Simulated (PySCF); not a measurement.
Gas-phase reaction: B₂H₆ + 3 N₂ = 2 B + 6 NH

Computed with PySCF and rigid-rotor harmonic-oscillator thermochemistry at 1 bar. † marks an energy on the PBE0/def2-TZVP geometry and frequencies; other levels use their own. 6-31G* has spherical d functions here. Open shells (unrestricted): B (multiplicity 2), NH (multiplicity 3); the rest are closed-shell singlets. Spin-orbit splitting is ignored; it lowers the true energy and changes the entropy of B. B3LYP is the form with VWN-RPA correlation.

```tsv
level	ΔH°(298 K), kJ
B3LYP/def2-TZVP†	(withheld)
BLYP/def2-TZVP†	(withheld)
HF/6-31G*	(withheld)
HF/def2-TZVP†	2146
PBE0/def2-QZVP†	3169
PBE0/def2-SVP†	3214
r2SCAN/def2-TZVP†	3162
```

Question: Fill in the missing entries.

Answer: 
- B3LYP/def2-TZVP†, ΔH°(298 K), kJ: 3174
- BLYP/def2-TZVP†, ΔH°(298 K), kJ: 3231
- HF/6-31G*, ΔH°(298 K), kJ: 2144
